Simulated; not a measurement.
## Si10H16 rod of 1 cage (charge 0, multiplicity 1)

Calculation: the program with PBE-D3(BJ)/def2-SVP.

```json
{
 "HOMO": "-6.78 eV",
 "dipole_moment": "0.00 D",
 "LUMO": "-1.83 eV",
 "HOMO–LUMO gap": "4.96 eV",
 "vertical ionisation energy (Delta-SCF)": "8.60 eV",
 "total_energy": "-2902.2493 Ha",
 "cost": "roughly 19 core-minutes"
}
```

Bonds (Å): Si1–Si2 2.355, Si1–Si3 2.355, Si1–H11 1.509, Si1–H12 1.509, Si2–Si4 2.355, Si2–Si5 2.355, Si2–H13 1.511, Si3–Si6 2.355, Si3–Si7 2.355, Si3–H14 1.511, Si4–Si8 2.355, Si4–H15 1.509, Si4–H16 1.509, Si5–Si9 2.355, Si5–H17 1.509, Si5–H18 1.509, Si6–Si8 2.355, Si6–H19 1.509, Si6–H20 1.509, Si7–Si9 2.355, Si7–H21 1.509, Si7–H22 1.509, Si8–Si10 2.355, Si8–H23 1.511, Si9–Si10 2.355, Si9–H24 1.511, Si10–H25 1.509, Si10–H26 1.509. Bond angles (°): Si2–Si1–Si3 109.7, Si2–Si1–H11 109.7, Si2–Si1–H12 109.7, Si3–Si1–H11 109.7, Si3–Si1–H12 109.7, H11–Si1–H12 108.2, Si1–Si2–Si4 109.3, Si1–Si2–Si5 109.3, Si1–Si2–H13 109.6, Si4–Si2–Si5 109.3, Si4–Si2–H13 109.6, Si5–Si2–H13 109.6, Si1–Si3–Si6 109.3, Si1–Si3–Si7 109.3, Si1–Si3–H14 109.6, Si6–Si3–Si7 109.3, Si6–Si3–H14 109.6, Si7–Si3–H14 109.6, Si2–Si4–Si8 109.7, Si2–Si4–H15 109.7, Si2–Si4–H16 109.7, Si8–Si4–H15 109.7, Si8–Si4–H16 109.7, H15–Si4–H16 108.2, Si2–Si5–Si9 109.7, Si2–Si5–H17 109.7, Si2–Si5–H18 109.7, Si9–Si5–H17 109.7, Si9–Si5–H18 109.7, H17–Si5–H18 108.2, Si3–Si6–Si8 109.7, Si3–Si6–H19 109.7, Si3–Si6–H20 109.7, Si8–Si6–H19 109.7, Si8–Si6–H20 109.7, H19–Si6–H20 108.2, Si3–Si7–Si9 109.7, Si3–Si7–H21 109.7, Si3–Si7–H22 109.7, Si9–Si7–H21 109.7, Si9–Si7–H22 109.7, H21–Si7–H22 108.2, Si4–Si8–Si6 109.3, Si4–Si8–Si10 109.3, Si4–Si8–H23 109.6, Si6–Si8–Si10 109.3, Si6–Si8–H23 109.6, Si10–Si8–H23 109.6, Si5–Si9–Si7 109.3, Si5–Si9–Si10 109.3, Si5–Si9–H24 109.6, Si7–Si9–Si10 109.3, Si7–Si9–H24 109.6, Si10–Si9–H24 109.6, Si8–Si10–Si9 109.7, Si8–Si10–H25 109.7, Si8–Si10–H26 109.7, Si9–Si10–H25 109.7, Si9–Si10–H26 109.7, H25–Si10–H26 108.2.
